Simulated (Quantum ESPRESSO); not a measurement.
**Electric field gradients in RbSc(SO4)2**

```
CELL_PARAMETERS angstrom
      5.05963     0.00000     0.00000
     -2.52981     4.38177     0.00000
      0.00000     0.00000     8.76851
ATOMIC_POSITIONS crystal
  Rb 0.00000 0.00000 0.50000
  Sc 0.00000 0.00000 0.00000
  S  0.33333 0.66667 0.21060
  S  0.66667 0.33333 0.78940
  O  0.09596 0.36174 0.15138
  O  0.63826 0.73422 0.15138
  O  0.26578 0.90404 0.15138
  O  0.36174 0.09596 0.84862
  O  0.73422 0.63826 0.84862
  O  0.90404 0.26578 0.84862
  O  0.33333 0.66667 0.37682
  O  0.66667 0.33333 0.62318
```
The geometry is a computed Materials Project entry, not a measured one. It is RbSc(SO4)2 in P321; whether this form has been observed was not checked. Stability against distortions was not tested. Forces on the atoms reach 0.41 eV/Å at this level. The run has no spin polarisation.

Computed: field gradients by the PAW reconstruction of the field gradient on a scalar-relativistic PBE ground state (a modified build of Quantum ESPRESSO, JTH datasets), 22.5 Ha, k-mesh 5×5×3 through Γ.

| site | site symmetry | Vzz (a.u.) | η_Q | ∣C_Q∣ (MHz) |
|---|---|---|---|---|
| Rb (atom 1) | 32 | 0.233 | 0.00 | 15.1 (⁸⁵Rb) |
| Sc (atom 2) | 32 | -0.241 | 0.00 | 12.4 (⁴⁵Sc) |
| S (atoms 3, 4) | 3 | -0.335 | 0.00 | 5.34 (³³S) |
| O1 (atoms 5, 6, 7, 8, 9, 10) | 1 | 1.456 | 0.10 | 8.76 (¹⁷O) |
| O2 (atoms 11, 12) | 3 | 1.329 | 0.00 | 7.99 (¹⁷O) |

Quadrupole moments taken as inputs (sizes, barn, from the tables of PySCF and pymatgen): ⁸⁵Rb 0.276, ⁴⁵Sc 0.22, ³³S 0.0678, ¹⁷O 0.0256.

Principal values are ordered |Vxx| ≤ |Vyy| ≤ |Vzz|, η = (Vxx − Vyy)/Vzz, and C_Q = eQVzz/h is given by its size. Cores are frozen. Against all-electron runs on small test molecules, this scheme's |Vzz| missed by −11 % on Sc, −3 % on S, −2 to +6 % on O. Rb had no test against all-electron runs.
